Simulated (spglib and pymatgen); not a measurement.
Sr2HfSnO6: one structure

Space group Fm-3m (No. 225); a = 8.2470 Å, b = 8.2470 Å, c = 8.2470 Å, α = 90.00°, β = 90.00°, γ = 90.00°

```csv
atom,site,symmetry,x,y,z
Sr,8c,-43m,0.2500,0.2500,0.2500
Hf,4a,m-3m,0.0000,0.0000,0.0000
Sn,4b,m-3m,0.5000,0.5000,0.5000
O,24e,4m.m,0.0000,0.0000,0.2500
```

List the spots of the zero-order Laue zone for the beam along [210].

one of each Friedel pair, out to 0.73 1/Å (kinematic intensities, thin crystal, no double diffraction; above 0.5 % of the strongest):

```csv
hkl,g (1/Å),d (Å),I (%)
002,0.243,4.123,5.2
004,0.485,2.062,100
2 -4 0,0.542,1.844,3.4
2 -4 2,0.594,1.683,26
2 -4 -2,0.594,1.683,26
2 -4 4,0.728,1.374,2.1
2 -4 -4,0.728,1.374,2.1
006,0.728,1.374,2.1
```

The structure is the DFT-relaxed one (GGA, GGA+U or r2SCAN) of Materials Project entry mp-1520511. (spglib and pymatgen; tolerance 0.01 Å.)
